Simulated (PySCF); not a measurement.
Gas-phase reaction: AlH₃.NH₃ + 3 F = AlF₃.NH₃ + 3 H

Computed with PySCF and rigid-rotor harmonic-oscillator thermochemistry at 1 bar. † marks an energy on the PBE0/def2-TZVP geometry and frequencies; other levels use their own. MP2 and CCSD(T) freeze the core. 6-31G* has spherical d functions here. Open shells (unrestricted): F (multiplicity 2, electronic degeneracy 6), H (multiplicity 2); the rest are closed-shell singlets. Spin-orbit splitting is ignored; it lowers the true energy and changes the entropy of F. B3LYP is the form with VWN-RPA correlation. Adducts (AlH₃.NH₃, AlF₃.NH₃) have no counterpoise correction, and HF, PBE, BLYP, B3LYP and PBE0 lack dispersion. AlH₃.NH₃, AlF₃.NH₃: computed as isolated molecules; such fragments, hydroxides, amides, oligomers or adducts are transient or little studied in the gas. MP2 isn't extrapolated to the basis-set limit; its ΔH°(298 K) is -1006.4 kJ in def2-SVP and -1061.3 kJ in def2-TZVPP. CCSD(T) isn't extrapolated to the basis-set limit; its ΔH°(298 K) is -881.2 kJ in def2-SVP and -929.2 kJ in def2-TZVPP. The harmonic model lacks anharmonicity and excited electronic states, which grow with temperature; levels with a mode under 35 cm⁻¹ are left out. Soft modes under 120 cm⁻¹ make the harmonic entropy rough for AlF₃.NH₃. Warning, point group unlike the PBE0 one: AlF₃.NH₃ (PBE/def2-SVP).

```json
[
 {"level": "B3LYP/6-31G*", "ΔE electronic, kJ": "-881", "ΔH°(298 K), kJ": "-907", "ΔS°(298 K), J/K": "-61", "ΔG°(2500 K), kJ": "-805"},
 {"level": "CCSD(T)/def2-SVP†", "ΔE electronic, kJ": "-856", "ΔH°(298 K), kJ": "-881", "ΔS°(298 K), J/K": "-56", "ΔG°(2500 K), kJ": "-790"},
 {"level": "HF/6-31G*", "ΔE electronic, kJ": "-672", "ΔH°(298 K), kJ": "-699", "ΔS°(298 K), J/K": "-64", "ΔG°(2500 K), kJ": "-591"},
 {"level": "MP2/def2-SVP†", "ΔE electronic, kJ": "-981", "ΔH°(298 K), kJ": "-1006", "ΔS°(298 K), J/K": "-56", "ΔG°(2500 K), kJ": "-916"},
 {"level": "MP2/def2-TZVPP†", "ΔE electronic, kJ": "-1036", "ΔH°(298 K), kJ": "-1061", "ΔS°(298 K), J/K": "-56", "ΔG°(2500 K), kJ": "-971"},
 {"level": "PBE/def2-SVP", "ΔE electronic, kJ": "-965", "ΔH°(298 K), kJ": "-989", "ΔS°(298 K), J/K": "-71", "ΔG°(2500 K), kJ": "-862"},
 {"level": "PBE/def2-TZVP†", "ΔE electronic, kJ": "-969", "ΔH°(298 K), kJ": "-995", "ΔS°(298 K), J/K": "-56", "ΔG°(2500 K), kJ": "-904"},
 {"level": "PBE0/def2-QZVP†", "ΔE electronic, kJ": "-918", "ΔH°(298 K), kJ": "-943", "ΔS°(298 K), J/K": "-56", "ΔG°(2500 K), kJ": "-852"},
 {"level": "PBE0/def2-TZVP", "ΔE electronic, kJ": "-908", "ΔH°(298 K), kJ": "-933", "ΔS°(298 K), J/K": "-56", "ΔG°(2500 K), kJ": "-842"},
 {"level": "r2SCAN/def2-TZVP†", "ΔE electronic, kJ": "-935", "ΔH°(298 K), kJ": "-961", "ΔS°(298 K), J/K": "-56", "ΔG°(2500 K), kJ": "-870"},
 {"level": "ωB97M-V/def2-TZVP†", "ΔE electronic, kJ": "-919", "ΔH°(298 K), kJ": "-945", "ΔS°(298 K), J/K": "-56", "ΔG°(2500 K), kJ": "-854"}
]
```
ΔH° is lowest at MP2/def2-TZVPP† and highest at HF/6-31G*. No reference value is set beside these.
